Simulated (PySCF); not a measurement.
Stepwise substitution at one centre (Ge Br-OCH3). All species are isolated molecules in the gas phase. One relaxed conformer stands for each flexible species; it need not be the lowest. Strings in code marks are SMILES.

Computed with PySCF 2.14.0 with ωB97X-D3(BJ)/def2-TZVP // PBE0-D3(BJ)/def2-SVP. All candidates: neutral, multiplicity 1. Excitations are Tamm–Dancoff values on a coarser integration grid. The basis has no diffuse functions, so Rydberg states are missing or too high.

T1 excitation (TDA): 7.07 eV
HOMO–LUMO gap: 13.01 eV
S1 excitation (TDA): 7.59 eV

Q: Which member has these values?
A) `C[O][Ge]([Br])([O]C)[O]C`
B) `C[O][Ge]([Br])([Br])[O]C` (C–O–Ge–Br torsion -179°, Br–Ge–O–C torsion 63°)
C) `C[O][Ge]([Br])([Br])[Br]` (C–O–Ge–Br torsion 60°)
D) `C[O][Ge]([O]C)([O]C)[O]C`

A: D, `C[O][Ge]([O]C)([O]C)[O]C`. The others give `C[O][Ge]([Br])([O]C)[O]C`: 6.46 eV, 12.50 eV, 6.97 eV; `C[O][Ge]([Br])([Br])[O]C` (C–O–Ge–Br torsion -179°, Br–Ge–O–C torsion 63°): 5.71 eV, 11.58 eV, 6.24 eV; `C[O][Ge]([Br])([Br])[Br]` (C–O–Ge–Br torsion 60°): 5.24 eV, 10.85 eV, 5.70 eV
